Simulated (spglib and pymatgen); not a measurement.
**Bi$_{2}$PO$_{6}$ in P2₁/c**

Space group P2₁/c (No. 14); a = 7.0296 Å, b = 7.0529 Å, c = 10.5372 Å, α = γ = 90.00°, β = 108.17°

```
atom  site  symmetry       x       y       z
----  ----  --------  ------  ------  ------
Bi      4e         1  0.7463  0.1029  0.0260
Bi      4e         1  0.3951  0.3769  0.1821
P       4e         1  0.1304  0.0690  0.3308
O       4e         1  0.5089  0.0703  0.1204
O       4e         1  0.5784  0.2063  0.3616
O       4e         1  0.1666  0.1478  0.2020
O       4e         1  0.1849  0.2071  0.4519
O       4e         1  0.7281  0.3924  0.1279
O       4e         1  0.0942  0.5178  0.2139
```

Q: Decompose the zone-centre vibrations into irreducible representations and say which are IR or Raman active.

A: Point group 2/m, 36 atoms in the primitive cell, 108 modes. Γ = 27Ag + 27Bg + 27Au + 27Bu. Acoustic: Au + 2Bu. IR active: 26Au + 25Bu. Raman active: 27Ag + 27Bg. Silent: none. (Labels as in phonopy's character tables, standard setting.)

Coordinates from mp-1194903 of the Materials Project (computed, not measured). Worked out with spglib and pymatgen to 0.01 Å.
